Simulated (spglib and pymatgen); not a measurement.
```cif
data_Co3Na3O6
_chemical_formula_sum 'Na3 Co3 O6'
_space_group_name_H-M_alt 'R-3m :H'
_space_group_IT_number 166
_space_group_name_Hall '-R 3 2"'
_cell_length_a 2.88137
_cell_length_b 2.88137
_cell_length_c 15.43997
_cell_angle_alpha 90.000
_cell_angle_beta 90.000
_cell_angle_gamma 120.000
loop_
_atom_site_label
_atom_site_type_symbol
_atom_site_symmetry_multiplicity
_atom_site_Wyckoff_symbol
_atom_site_fract_x
_atom_site_fract_y
_atom_site_fract_z
_atom_site_occupancy
Na1 Na 3 a 0.00000 0.00000 0.00000 1
Co1 Co 3 b 0.00000 0.00000 0.50000 1
O1 O 6 c 0.00000 0.00000 0.23059 1
```

Problem. Describe the stacking of atomic layers parallel to (100) and the surface mesh of an ideal cut.

Solution. Surface mesh 2.881 Å × 15.440 Å, angle 90.0°, area 44.49 Å². The stacking repeats (up to a lateral shift) every 0.832 Å. Layers (atoms within 0.1 Å grouped), per mesh:

```tsv
layer	height (Å)	atoms	formal charge	gap to next (Å)
1	0.00	Co Na O2	0	0.83
```

With formal charges Na +1, Co +3, O -2: every layer is neutral, Tasker type I (non-polar).

Structure: Materials Project mp-18921, relaxed with DFT. (spglib and pymatgen; tolerance 0.01 Å.)
